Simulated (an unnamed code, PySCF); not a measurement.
Process, species as SMILES: CCCS → [CH2]C + [CH2]S (the C-C bond at the site shown breaks; other sites are not compared here)
Geometries: B3LYP-D3(BJ)/def2-TZVP minima from the unnamed code, one conformer each, not searched for the lowest.
Geometry of the first species:
```xyz
12

C     -2.4057     0.1959    -0.1095
C     -0.9818     0.3628     0.4177
C      0.0462    -0.3022    -0.4884
S      1.7678    -0.2020     0.1171
H     -2.6783    -0.8597    -0.1806
H     -3.1274     0.6822     0.5488
H     -2.5142     0.6342    -1.1043
H     -0.7434     1.4264     0.5089
H     -0.8972    -0.0589     1.4217
H     -0.0003     0.1052    -1.4992
H     -0.1489    -1.3738    -0.5657
H      1.8724     1.1370     0.0777
```
Charge 0, spin multiplicity 1.

Quantity: bond dissociation energy (enthalpy at 298 K, with B3LYP-D3(BJ) rigid-rotor harmonic-oscillator terms from PySCF), in eV. Cores are frozen in the correlated levels unless marked. Open shells are spin-unrestricted. Spin-orbit coupling is left out. No relativistic terms. CBS marks a two-point X^-3 extrapolation of the correlation energy; Hartree-Fock from the larger set. [CCSD(T)-MP2]/basis is that difference in the basis named.

```csv
level,program,bond dissociation energy (eV)
HF/cc-pV(T+d)Z,unnamed code,2.35
PBE-D3(BJ)/def2-TZVPD,unnamed code + dftd3,3.44
BLYP-D3(BJ)/def2-TZVPD,unnamed code + dftd3,3.24
B3LYP/def2-TZVPD,unnamed code,3.17
```

Estimate the value at RI-MP2/CBS(aug-cc-pV(T+d)Z,aug-cc-pV(Q+d)Z)+[CCSD(T)-MP2]/aug-cc-pV(T+d)Z as computed with the unnamed code.

3.62 eV, so B3LYP/def2-TZVPD differs from it by -0.45 eV.
